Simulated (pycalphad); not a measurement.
Computed with pycalphad from the COST 507 light-alloy database (1999), at 1 atm. The data set is of 1999 and partly superseded. Kinetics are ignored, which matters at the lower temperatures.

Molar enthalpy of Ni-1.168Cu (wt.%) in equilibrium (SER reference):

```tsv
T (K)	H (kJ/mol)	phases
1900	72.35	liquid
1825	69.13	liquid
1775	66.98	liquid
1750	65.90	liquid
1700	46.40	fcc
1675	45.44	fcc
1600	42.60	fcc
1525	39.81	fcc
1450	37.08	fcc
1375	34.39	fcc
1300	31.76	fcc
1225	29.19	fcc
1150	26.66	fcc
1075	24.19	fcc
1000	21.76	fcc
925	19.38	fcc
850	17.05	fcc
775	14.74	fcc
700	12.44	fcc
625	10.09	fcc
550	7.40	fcc
```

Cooling from 1750 K to 1700 K, across the freezing range, releases 19.5 kJ/mol, or 332 J/g. The slope is 43 J/(mol K) in the liquid and 38 J/(mol K) just below the solidus, where it includes any heat of precipitation. Liquidus 1725 K, solidus 1724 K. Changes were sought between steps of 25 K, so a narrower field can be missed.
